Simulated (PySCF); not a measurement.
C3H6O2Si, SMILES C[C@H]1O[SiH2]C1=O.

Coordinates come from a B3LYP-D3(BJ)/def2-SVP optimisation. The structure was generated by enumeration; whether it is a known compound was not checked.

Two levels are set side by side: PBE/def2-TZVP (PySCF) and r2SCAN/def2-TZVP (PySCF). Same geometry, gas phase. Differences are taken from unrounded values.

| quantity | PBE |
|---|---|
| orbital gap (eV) | 2.86 |
| highest occupied level (eV) | -5.62 |
| lowest empty level (eV) | -2.76 |
| dipole moment (D) | 0.93 |
| mean polarisability (bohr³) | 69.3 |

### Question
These are the PBE values. What does r2SCAN give? (An estimate is asked for; the answer gives what the named calculation found.)

### Answer

| quantity | r2SCAN | PBE minus r2SCAN |
|---|---|---|
| orbital gap (eV) | 3.25 | -0.39 |
| highest occupied level (eV) | -5.84 | 0.22 |
| lowest empty level (eV) | -2.58 | -0.18 |
| dipole moment (D) | 1.01 | -0.08 |
| mean polarisability (bohr³) | 67.3 | 2.1 |

Rough cost on one machine, each run with all the roots and properties that it gave: r2SCAN against PBE about 3 times.
